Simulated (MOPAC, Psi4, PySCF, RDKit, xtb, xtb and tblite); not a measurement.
Two geometries of SMILES O([SiH2]O)C (CH₆O₂Si), relaxed at GFN2-xTB with one dihedral held; other torsions can differ between them too.

Structure A

```
10

C     -1.4937    -0.0799    -0.6394
O     -0.1675    -0.4443    -0.4264
Si     0.9302     0.3157     0.5067
O      2.2685    -0.5782     0.3467
H     -1.9402    -0.8082    -1.3178
H     -1.5582     0.9149    -1.0872
H     -2.0526    -0.0737     0.2996
H      1.2026     1.6642     0.0141
H      0.5156     0.3179     1.9087
H      2.2414    -1.3692    -0.1862
```

Structure B

```
10

C     -1.6955    -0.2750    -0.4525
O     -0.3706    -0.5234    -0.1001
Si     0.8286     0.4589     0.3355
O      0.7732     0.6157     1.9555
H     -1.7663     0.5584    -1.1559
H     -2.2950    -0.0406     0.4312
H     -2.0930    -1.1755    -0.9240
H      1.9917    -0.3091    -0.0795
H      0.7292     1.7844    -0.2791
H      1.4376     1.0997     2.4347
```

Which is lower in energy at the level DF-MP2 (frozen core)/cc-pVTZ // GFN2-xTB in Psi4, and by how much?

A is lower, by 2.27 kJ/mol (dihedral C1–O2–Si3–O4: 180° in A, 90° in B).

E(B) − E(A) in kJ/mol at the other levels, on the same two geometries: GFN2-xTB (xtb and tblite) 10.10; MMFF94 // GFN2-xTB (RDKit) 22.72; PBE/def2-TZVP // GFN2-xTB (Psi4) 1.20; PBE-D3(BJ)/def2-TZVP // GFN2-xTB (Psi4) 1.35; HF/cc-pVTZ // GFN2-xTB (Psi4) 3.96; UFF // GFN2-xTB (RDKit) 34.69; PM6, restricted, heats of formation // GFN2-xTB (MOPAC) -5.47; AM1, restricted, heats of formation // GFN2-xTB (MOPAC) 15.24; GFN1-xTB // GFN2-xTB (xtb) -5.11; restricted B3LYP/6-31G*, spherical d // GFN2-xTB (PySCF) 3.58; restricted Hartree-Fock/6-31G*, spherical d // GFN2-xTB (PySCF) 6.95; restricted B3LYP/6-311+G**, spherical d, density fitting // GFN2-xTB (PySCF) 2.57; restricted Hartree-Fock/STO-3G // GFN2-xTB (PySCF) 15.05.
